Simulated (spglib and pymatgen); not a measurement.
Simulated powder pattern, Cu Kα, λ = 1.54184 Å (kinematic, ideal powder, no thermal factors, no anomalous dispersion; the 14 strongest lines at most, above 1 %, up to 2θ = 90°):

| 2θ (°) | I/Imax (%) |
|---|---|
| 23.40 | 43 |
| 26.56 | 71 |
| 28.46 | 73 |
| 29.55 | 100 |
| 34.84 | 36 |
| 35.84 | 40 |
| 36.13 | 35 |
| 53.02 | 24 |
| 53.65 | 29 |
| 53.81 | 30 |
| 54.34 | 25 |
| 54.87 | 30 |
| 56.18 | 32 |
| 63.46 | 28 |

Problem. To which candidate does the pattern belong?
(A) Ti3Si, P4₂/n, origin choice 1 (No. 86), a = b = 10.1294 Å, c = 5.0678 Å, α = β = γ = 90.00°
(B) Ti7O13, P-1 (No. 2), a = 5.5489 Å, b = 7.1290 Å, c = 11.3279 Å, α = 83.81°, β = 89.27°, γ = 71.55°
(C) TiNi, Pmma (No. 51), a = 4.0860 Å, b = 2.8562 Å, c = 4.5868 Å, α = β = γ = 90.00°
(D) Ti6O11, P-1 (No. 2), a = 5.5644 Å, b = 7.1280 Å, c = 9.7357 Å, α = 89.91°, β = 79.47°, γ = 71.51°

Solution. B, Ti7O13, P-1 (No. 2), a = 5.5489 Å, b = 7.1290 Å, c = 11.3279 Å, α = 83.81°, β = 89.27°, γ = 71.55°

Other candidates: Ti3Si, DFT-relaxed, Materials Project mp-980420; TiNi, DFT-relaxed, Materials Project mp-603347; Ti6O11, DFT-relaxed, Materials Project mp-30524.

Coordinates from mp-556724 of the Materials Project (computed, not measured). Analysis: spglib and pymatgen, 0.01 Å.
